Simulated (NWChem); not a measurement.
Molecule: CH5NOSi2; SMILES N#CO[SiH2][SiH3]

```xyz
10

N      1.1508    -2.5789    -0.2202
C      0.2500    -1.9000     0.0784
O     -0.7527    -1.1711     0.4380
Si    -1.0539     0.4123    -0.1967
Si     0.8102     1.8241     0.0700
H     -1.4449     0.2502    -1.6211
H     -2.2271     0.8416     0.5984
H      1.2120     1.8734     1.4995
H      1.9484     1.3637    -0.7640
H      0.3882     3.1821    -0.3713
```
Atoms are numbered in this order, from 1.

Program: NWChem. Medium grid unless said otherwise, to which SCAN and Minnesota functionals are sensitive. The geometry was optimised at B3LYP/6-31G* (spherical d).

Question: Among these, which level gives the highest value of “orbital gap (eV)”?
A. PBE/def2-TZVP
B. BLYP/def2-TZVP
C. M06-2X/def2-TZVP
D. TPSSh/def2-TZVP

Answer: C, M06-2X/def2-TZVP. Values: PBE/def2-TZVP 4.91; BLYP/def2-TZVP 4.96; TPSSh/def2-TZVP 6.06; M06-2X/def2-TZVP 9.23
